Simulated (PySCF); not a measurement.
Computed IR spectrum (relative IR intensity) of a molecule C₃H₅NO. Geometry optimised at PBE0-D3(BJ)/def2-SVP. Other conformers were not sampled. Level of theory: PBE0-D3(BJ)/def2-SVP (PySCF). Harmonic, unscaled wavenumbers; measured fundamentals usually lie a few per cent lower.

| ν (cm⁻¹) | relative intensity |
|---|---|
| 112 | 7.0 |
| 165 | 5.1 |
| 317 | 97 |
| 404 | 17 |
| 783 | 2.6 |
| 1033 | 13 |
| 1060 | 18 |
| 1145 | 100 |
| 1171 | 2.8 |
| 1282 | 5.3 |
| 1305 | 6.8 |
| 1394 | 15 |
| 1418 | 28 |
| 1440 | 6.4 |
| 2412 | 12 |
| 3037 | 28 |
| 3071 | 3.5 |
| 3125 | 3.8 |
| 3142 | 7.7 |
| 3884 | 36 |

**Question.** Which structure fits?
A) C1=NCCO1
B) N#CCCO
C) C/N=C\C=O
D) CC1=NCO1

**Answer.** B, N#CCCO
